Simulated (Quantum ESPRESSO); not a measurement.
Quantum ESPRESSO 7.5, DFT, PBE, plane waves, PseudoDojo 0.5 standard norm-conserving PBE (local tails restored to the Coulomb form): a series of growing systems, each on 32 ranks. The k mesh and basis are held over the series and aren't claimed converged, least of all for the small cells.

| Property | Result |
|---|---|
| task | scf |
| k mesh | gamma |
| ecutwfc | 40 Ry |
| ecutrho | 160 Ry |
| occupations | smearing |
| smearing | mv |
| degauss | 0.02 Ry |
| tprnfor | true |
| tstress | false |
| k-point pools (-nk) | 1 |
| diagonalization | david (default) |
| mixing_mode | plain (default) |
| mixing_beta | 0.7 (default) |
| mixing_ndim | 8 (default) |

Machine: one whole node, Intel Xeon 6 (Granite Rapids), 96 cores on 1 socket, 2 hardware threads a core, 3 L3 cache groups, 3 NUMA nodes.

Times are wall-clock medians of two to five runs, from launch to exit, with nothing else on the machine. Unless noted, each process is bound to its own block of adjacent cores. The build: conda-forge: Open MPI 5.0, OpenMP, OpenBLAS 0.3.34 (pthreads), FFTW, ScaLAPACK, ELPA; another build can shift the numbers. Scratch files lie in a memory file system.

Measured:

| system | conv_thr | bands | electrons | G-vectors of the density | SCF iterations | wall time | peak memory |
|---|---|---|---|---|---|---|---|
| fcc Al, atoms displaced (Al32), 32 atoms | 3.2e-08 Ry | 58 | 96 | 61233 | 19 | 1.5 s | 0.62 GiB |
| fcc Al, atoms displaced (Al48), 48 atoms | 4.8e-08 Ry | 86 | 144 | 91953 | 21 | 2.9 s | 0.85 GiB |
| fcc Al, atoms displaced (Al72), 72 atoms | 7.2e-08 Ry | 130 | 216 | 137915 | 26 | 7.5 s | 1.3 GiB |

Still to run:

```tsv
system	conv_thr	bands	electrons	G-vectors of the density
fcc Al, atoms displaced (Al108), 108 atoms	1.08e-07 Ry	194	324	206811
fcc Al, atoms displaced (Al144), 144 atoms	1.44e-07 Ry	259	432	275766
```

Extrapolate to the larger systems: what do they cost?

The two largest measured give a power of ln(7.5/2.9) / ln(72/48) = 2.34 in the count of atoms; the table sets what it predicts beside the runs.

| system | time by that power | SCF iterations | wall time | peak memory |
|---|---|---|---|---|
| fcc Al, atoms displaced (Al108), 108 atoms | 19 s | 26 | 12 s | 2.1 GiB |
| fcc Al, atoms displaced (Al144), 144 atoms | 38 s | 31 | 32 s | 3.6 GiB |

From the smallest system to the largest the time grows as the power 2.0 of the count of atoms; from step to step the powers are 1.6, 2.3, 1.2, 3.4. In the smallest, launch, exit and the like take 0.62 s of the 1.5 s. The largest part is start and exit outside the program's clock (40 %) in the smallest system and non-local projectors (h_psi:calbec, add_vuspsi, s_psi) (33 %) in the largest. Stopped unfinished at the time that we allowed: fcc Al, atoms displaced (Al192), 192 atoms (200 s).
